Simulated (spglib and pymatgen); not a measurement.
**LiMnSbO$_{4}$: one structure**

Space group P4₃22 (No. 95); a = 6.2591 Å, b = 6.2591 Å, c = 8.7182 Å, α = 90.00°, β = 90.00°, γ = 90.00°

```
atom  site  symmetry       x       y       z
----  ----  --------  ------  ------  ------
Li      4a       .2.  0.0000  0.7888  0.0000
Mn      4c       ..2  0.2476  0.2476  0.1250
Sb      4b       .2.  0.5000  0.2347  0.5000
O       8d         1  0.2648  0.0306  0.4973
O       8d         1  0.5207  0.2729  0.2676
```

Compute the powder pattern for Cu Kα radiation (λ = 1.54184 Å).

Simulated powder pattern, Cu Kα, λ = 1.54184 Å (kinematic, ideal powder, no thermal factors, no anomalous dispersion; the 30 strongest lines at most, above 1 %, up to 2θ = 90°):

```
2θ (°)  I/Imax (%)          hkl
------  ----------  -----------
14.15           59        (100)
17.44           22        (101)
22.53          100        (111)
24.89           49        (102)
28.52           12        (200)
28.75           24        (112)
31.97           19        (210)
33.63           94        (211)
34.01           49        (103)
35.31           16        (202)
37.01           20        (113)
38.21           15        (212)
40.78           22        (220)
41.43           11        (004)
47.08           23        (311)
50.65           10        (312)
53.27          9.1        (214)
53.85           31        (321)
54.11          8.1        (303)
54.64           15        (105)
56.23           11        (313)
56.75          9.1        (115)
57.11           15        (322)
59.03           22        (400)
59.53           45        (224)
69.91           12        (413)
70.69          6.9        (422)
72.20          8.0        (315)
84.22          8.7  (433)+(503)
84.65          7.6        (415)
```

Structure: Materials Project mp-755701, relaxed with DFT. (spglib and pymatgen; tolerance 0.01 Å.)
